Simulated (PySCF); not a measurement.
Gas-phase reaction: SnHCl + 3 HCl → SnCl4 + 2 H2

Energies from PySCF, thermal terms from the rigid-rotor harmonic-oscillator model, ideal gas at 1 bar. † marks an energy on the PBE0/def2-TZVP geometry and frequencies. MP2 freezes the core. All species are closed-shell singlets. B3LYP is the form with VWN-RPA correlation. Sn: scalar-relativistic def2 core potential, no spin-orbit coupling. SnHCl: computed as isolated molecules; such fragments, hydroxides, amides, oligomers or adducts are transient or little studied in the gas. MP2 isn't extrapolated to the basis-set limit.

MP2/def2-TZVPP† gives ΔH°(298 K) = -247 kJ.

Q: What do B3LYP/def2-TZVP†, LDA/def2-TZVP†, HF/def2-TZVP† give?

A: B3LYP/def2-TZVP†: -203 kJ; LDA/def2-TZVP†: -237 kJ; HF/def2-TZVP†: -218 kJ. For scale, ΔH°(298 K) is -247 kJ at this level, -242 kJ at ωB97M-V/def2-TZVP†, and runs from -282 to -84 kJ over the 18 levels computed.
